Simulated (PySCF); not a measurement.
Gas-phase reaction: Al(CH3)2F + AlF3 → C2F4 + Al2H6

Energies from PySCF, thermal terms from the rigid-rotor harmonic-oscillator model, ideal gas at 1 bar. † marks an energy on the PBE0/def2-TZVP geometry and frequencies; other levels use their own. MP2 and CCSD(T) freeze the core. 6-31G* has spherical d functions here. All species are closed-shell singlets. Methyl groups turn as free rotors in Al(CH3)2F. Al(CH3)2F, Al2H6: computed as isolated molecules; such fragments, hydroxides, amides, oligomers or adducts are transient or little studied in the gas. MP2 isn't extrapolated to the basis-set limit; its ΔH°(298 K) is 1068.6 kJ in def2-SVP and 1142.9 kJ in def2-TZVPP. CCSD(T) isn't extrapolated to the basis-set limit; its ΔH°(298 K) is 1006.8 kJ in def2-SVP and 1081.7 kJ in def2-TZVPP. The harmonic model lacks anharmonicity and excited electronic states, which grow with temperature; levels with a mode under 35 cm⁻¹ are left out.

| level | ΔE electronic, kJ | ΔH°(298 K), kJ | ΔS°(298 K), J/K | ΔG°(2500 K), kJ |
|---|---|---|---|---|
| CCSD(T)/def2-SVP† | 1049 | 1007 | -37 | 1044 |
| CCSD(T)/def2-TZVPP† | 1124 | 1082 | -37 | 1119 |
| HF/6-31G* | 1100 | 1055 | -38 | 1093 |
| M06-2X/def2-TZVP† | 1126 | 1084 | -37 | 1121 |
| MP2/def2-TZVPP† | 1185 | 1143 | -37 | 1180 |
| PBE/def2-TZVP† | 1043 | 1001 | -37 | 1038 |
| PBE0/def2-SVP† | 996 | 954 | -37 | 992 |
| ωB97M-V/def2-TZVP† | 1098 | 1056 | -37 | 1093 |
ΔH° is lowest at PBE0/def2-SVP† and highest at MP2/def2-TZVPP†. No reference value is set beside these.
